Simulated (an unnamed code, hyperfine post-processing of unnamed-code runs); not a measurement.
# Hyperfine shifts in Na2VSiCO7 from spin-polarised DFT, part 2 of 2

How far does V shift the 23Na, 13C and 29Si resonances of Na2VSiCO7 at 330 K?

DFT, PBEsol+U, plane-wave PAW, default files, collinear spin, scalar-relativistic.

So far. Step 2 (Saturated spin state): Spin density in the ac plane at fractional y = 0.250, with atoms of V and Si and O and C within 0.2 Å of it.

### 3. One ion reversed at a time

Above the ordering point the moments are not free: their couplings set the Weiss constant, which scales every shift. Reversing one ion measures these couplings, and shows at once how much of each shift that ion sends.

input.yaml reads:

```yaml
crystal:
  lattice:
    - [5.4044226658, 0.0, 0.0]
    - [0.0, 6.618298, 0.0]
    - [-0.4809680083, 0.0, 9.0268946488]
  atoms:
    - { symbol: V, position: [0.7101499885, 0.25, 0.8594879209], spin: -0.8 }
    - { symbol: V, position: [0.2898500115, 0.75, 0.1405120791], spin: 0.8 }
    - { symbol: Si, position: [0.7614839489, 0.75, 0.9346583354] }
    - { symbol: Si, position: [0.2385160511, 0.25, 0.0653416646] }
    - { symbol: Na, position: [0.2744587591, 1.0027562792, 0.7166334932] }
    - { symbol: Na, position: [0.2744587591, 0.4972437208, 0.7166334932] }
    - { symbol: Na, position: [0.7255412409, -0.0027562792, 0.2833665068] }
    - { symbol: Na, position: [0.7255412409, 0.5027562792, 0.2833665068] }
    - { symbol: O, position: [0.6973748728, 0.9530771723, 0.8406992647] }
    - { symbol: O, position: [0.6973748728, 0.5469228277, 0.8406992647] }
    - { symbol: O, position: [0.3026251272, 0.4530771723, 0.1593007353] }
    - { symbol: O, position: [0.3026251272, 0.0469228277, 0.1593007353] }
    - { symbol: O, position: [0.0613816105, 0.75, 0.989437819] }
    - { symbol: O, position: [0.9386183895, 0.25, 0.010562181] }
    - { symbol: O, position: [0.3841110891, 0.25, 0.9086302127] }
    - { symbol: O, position: [0.6158889109, 0.75, 0.0913697873] }
    - { symbol: O, position: [0.9559077519, 0.25, 0.6916595631] }
    - { symbol: O, position: [0.0440922481, 0.75, 0.3083404369] }
    - { symbol: O, position: [0.5592341528, 0.25, 0.6430806131] }
    - { symbol: O, position: [0.4407658472, 0.75, 0.3569193869] }
    - { symbol: O, position: [0.1876701297, 0.75, 0.5481069934] }
    - { symbol: O, position: [0.8123298703, 0.25, 0.4518930066] }
    - { symbol: C, position: [0.7770417265, 0.25, 0.5872949559] }
    - { symbol: C, position: [0.2229582735, 0.75, 0.4127050441] }
magnetization:
  spin_polarized: true
kpoints:
  mp_grid: { grid: [4, 4, 3] }
scf:
  lower_state_search: "off"
  occupations: { method: fermi_dirac, width: 0.02 }
hamiltonian:
  xc: pbesol
  hubbard: [{ species: V, l: d, u_eff: 3.25 }]
output:
  efg:
    contact_densities: true
    quadrupole_moments_barn: { V: -0.052, Na: 0.104, O: -0.02558 }
  forces: false
```

On the command line:

```sh
dft run input.yaml --threads 4 --pin off --max-ram 16384MiB --backend cpu --events-out ev --progress --plain --runs-dir out
```

Output:

```text
[a pick of lines, long numbers rounded; other set-up, energy and force rows are left out]
[...]
atom   1  V  V_zz =    +5.351910   η = 0.6415   by run symmetry: allowed   C_q = -6.7292 MHz
[...]
atom   2  V  V_zz =    +5.351721   η = 0.6415   by run symmetry: allowed   C_q = -6.7290 MHz
[...]
atom   3  Si V_zz =    -2.967655   η = 0.5105   by run symmetry: allowed
[...]
atom   4  Si V_zz =    -2.967651   η = 0.5105   by run symmetry: allowed
[...]
atom   5  Na V_zz =    +1.181202   η = 0.5903   by run symmetry: allowed   C_q = +2.9704 MHz
[...]
atom   6  Na V_zz =    +1.181202   η = 0.5903   by run symmetry: allowed   C_q = +2.9704 MHz
[...]
atom   7  Na V_zz =    +1.181205   η = 0.5903   by run symmetry: allowed   C_q = +2.9704 MHz
[...]
atom   8  Na V_zz =    +1.181205   η = 0.5903   by run symmetry: allowed   C_q = +2.9704 MHz
[...]
atom  14  O  V_zz =    +5.256466   η = 0.9213   by run symmetry: allowed   C_q = -3.2512 MHz
[...]
atom  15  O  V_zz =    +6.606290   η = 0.6475   by run symmetry: allowed   C_q = -4.0861 MHz
[...]
atom  16  O  V_zz =    +6.606291   η = 0.6475   by run symmetry: allowed   C_q = -4.0861 MHz
[...]
atom  17  O  V_zz =   +10.072528   η = 0.0504   by run symmetry: allowed   C_q = -6.2301 MHz
[...]
atom  18  O  V_zz =   +10.072430   η = 0.0504   by run symmetry: allowed   C_q = -6.2300 MHz
[...]
atom  19  O  V_zz =   +10.094871   η = 0.1794   by run symmetry: allowed   C_q = -6.2439 MHz
[...]
atom  20  O  V_zz =   +10.094770   η = 0.1794   by run symmetry: allowed   C_q = -6.2438 MHz
[...]
atom  21  O  V_zz =   -11.936534   η = 0.7869   by run symmetry: allowed   C_q = +7.3830 MHz
[...]
atom  22  O  V_zz =   -11.936568   η = 0.7869   by run symmetry: allowed   C_q = +7.3830 MHz
[...]
atom  23  C  V_zz =    +2.351944   η = 0.3770   by run symmetry: allowed
[...]
atom  24  C  V_zz =    +2.351943   η = 0.3770   by run symmetry: allowed
[...]
Occupation matrices written to <dir>
```

Wall time 81 s (4 threads of Arm Neoverse V1, shared host); peak memory 1.8 GiB.

The parallel state has -21273.0025 eV at zero smearing. Each flip reverses one ion with all its periodic images. It gives an energy and, by half the change of the contact field, the share of that set of ions in each shift at 330 K (ppm; atoms of one site can get unlike shares):

| atom reversed | energy (eV) | change (meV) | Na | C | Si | O(1) | O(2) | O(3) | O(4) |
| --- | --- | --- | --- | --- | --- | --- | --- | --- | --- |
| V1 | -21272.9993 | 3.2 | 11 / 30 | 8.5 / 189 | 11 / 1860 | 4.7 / 45 | -1570 / 15 | -1310 / 363 | -331 / 1.3 |

In mean-field theory Θ = ΔE (S + 1) / (6 S k_B): Θ = 19 K. Couplings between an ion and its own images are missing, and in this cell images lie no farther than 1.2 times the shortest distance between magnetic ions, so couplings that may matter are lost and this Θ is not relied on. Θ = 0 is used for the shifts.

### 4. Cost against result

Spin transfer to the ligands hangs on how far the functional delocalises the open shell, so other levels show how much the fields depend on it.

Contact fields (T) with all moments parallel; times on 4 threads of Arm Neoverse V1, shared host.

| level | moment (μB) | time | Na | C | Si | O(1) | O(2) | O(3) |
| --- | --- | --- | --- | --- | --- | --- | --- | --- |
| PBEsol +U V 3.25 eV | 2.00 | 88 s | 0.0202 | 0.0970 | 0.917 | 0.0244 | -0.765 | -0.464 |
| PBEsol +U V 4 eV | 2.00 | 59 s | 0.0184 | 0.0987 | 0.841 | -0.0407 | -0.819 | -0.524 |
| PBEsol +U V 2 eV | 2.00 | 71 s | 0.0238 | 0.0956 | 1.08 | 0.134 | -0.681 | -0.359 |

### 5. Scaling to the paramagnet

The shift is δ = B · g μB (S + 1) / (3 k_B (T − Θ)) with g = 2; at 330 K and Θ = 0 K one tesla gives 2035 ppm. The anisotropy is a sum over point dipoles on the V ions, scaled alike; on atoms bound to V, spin in their own p shell adds an anisotropy that this leaves out.

| site | nucleus | δ_iso (ppm) | with the calculated Θ | reduced anisotropy (ppm) | asymmetry |
| --- | --- | --- | --- | --- | --- |
| Na | 23Na | 41 | 44 | 73 | 0.56 |
| C | 13C | 197 | 209 | 260 | 0.04 |
| Si | 29Si | 1870 | 1980 | -111 | 0.39 |
| O(1) | 17O | 50 | 53 | 482 | 0.08 |
| O(2) | 17O | -1560 | -1650 | 616 | 0.13 |
| O(3) | 17O | -945 | -1000 | 630 | 0.15 |
| O(4) | 17O | -329 | -349 | 412 | 0.13 |
| O(5) | 17O | -90 | -96 | 431 | 0.04 |
| O(6) | 17O | -12 | -12 | 93 | 0.05 |

The reduced anisotropy is δ_zz − δ_iso, with zz the principal value farthest from δ_iso. The Weiss constant adds its own doubt: exchange couplings from semilocal functionals with a U can miss even their sign, and a Θ lower by 100 K would lower every shift by 23 %.

17O MAS at 7.05 T (40.7 MHz), 30 kHz, 330 K; contact and dipolar shift alone, no orbital or quadrupolar part; lines under 1.5 % of the strongest are left out. Lines of the NMR spectrum (strongest = 100):

| position (ppm) | label | intensity |
| --- | --- | --- |
| -2293.7 | O(2) -1 | 2.6 |
| -1681.9 | O(3) -1 | 2.7 |
| -1556.8 | O(2) centre | 48 |
| -945.0 | O(3) centre | 48 |
| -819.8 | O(2) +1 | 2.1 |
| -687.3 | O(1) -1 | 3.2 |
| -329.3 | O(4) centre | 51 |
| -208.0 | O(3) +1 | 2.1 |
| -90.3 | O(5) centre | 51 |
| -11.6 | O(6) centre | 53 |
| 49.6 | O(1) centre | 100 |
| 786.6 | O(1) +1 | 2.6 |

### 6. Outcome

```yaml
spin_of_v: 0.50
weiss_constant_mean_field_rough_not_used: 19 K
23na_contact_shift_at_330_k_theta_0_k: 41 ppm
13c_contact_shift_at_330_k_theta_0_k: 197 ppm
29si_contact_shift_at_330_k_theta_0_k: 1870 ppm
17o_contact_shift_at_330_k_theta_0_k: 50, -1560, -945, -329, -90, -12 ppm
```

At 330 K the V moments shift 23Na on Na by 41 ppm, 13C on C by 197 ppm, 29Si on Si by 1870 ppm, 17O on O(1) by 50 ppm, 17O on O(2) by -1560 ppm and 17O on O(3) by -945 ppm, scaled with a pure Curie law. No measured Weiss constant is at hand, and the one from single flips is too rough to scale with, so the shifts are given for a pure Curie law; each 30 K of Θ would move them by about 9 %. The calculated Θ of 19 K would multiply them by 1.06. Over the levels shown that keep the moment, the field at Na runs from 0.0184 T (PBEsol +U V 4 eV) to 0.0238 T (PBEsol +U V 2 eV); among the sites in the table it changes sign at O(1). On O(1) the levels differ even in sign, so neither size nor sign of that shift is settled. 1 further run of this session (trial settings, or flips that did not finish) is not shown. All this holds only well above the ordering temperature and the strongest exchange, neither of which is computed. The orbital (chemical) shift and the pseudocontact shift from g anisotropy are not included. The moment is taken as spin only; V in this state can carry an orbital part, which tends to lower the real effective moment. For anions bound to the magnetic ion the point-dipole anisotropy lacks the spin in their own p orbitals, and their lines are broad and relax fast. On O(1), O(2), O(3), O(4), O(5) and O(6) total and valence fields differ by over a quarter of the total (by up to 6.4 times the total); that core part hangs on the functional and on the program's treatment of the cores, and where it exceeds the total neither size nor sign of the shift is settled. The dipole sum is for a spherical crystallite; bulk susceptibility, which broadens real lines, and quadrupolar couplings are left out.

[Logs are printed without paths, hosts, clocks, repeated set-up lines and the standing remarks that a program may print on its own settings, such as how far it seeks lower states.]

[Hosts, paths, dates, database ids (printed as entryN), source tags and the programs' standing remarks are cut or masked in the printed files.]
